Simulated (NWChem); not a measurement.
Molecule: C3H5B; SMILES C#CBC

```xyz
9

B     -0.6155     0.5659    -0.0069
C     -0.1522    -0.8823    -0.0024
C      0.2197    -2.0447    -0.0010
H      0.5443    -3.0702     0.0002
H     -1.8108     0.7684     0.0121
C      0.3670     1.7800    -0.0049
H      0.2401     2.3020     0.9629
H      0.0684     2.5231    -0.7636
H      1.4289     1.5291    -0.1272
```
Atoms are numbered in this order, from 1.

Results from NWChem. Pople sets run with spherical d functions. Coordinates come from a PBE0/def2-SVP optimisation. Ions are spin-unrestricted doublets at the neutral geometry; other ion states weren't tried.

For level PBE/6-31G*:

```
Property                               Value
-------------------------------------  -----
vertical ionisation energy, ΔSCF (eV)   9.69
−ε(HOMO) (eV)                           6.29
```

Task: How do the values read with level M06-2X/6-31G* instead?

Result: The vertical ionisation energy, ΔSCF (eV) is 10.16 and the −ε(HOMO) (eV) comes out as 8.80.
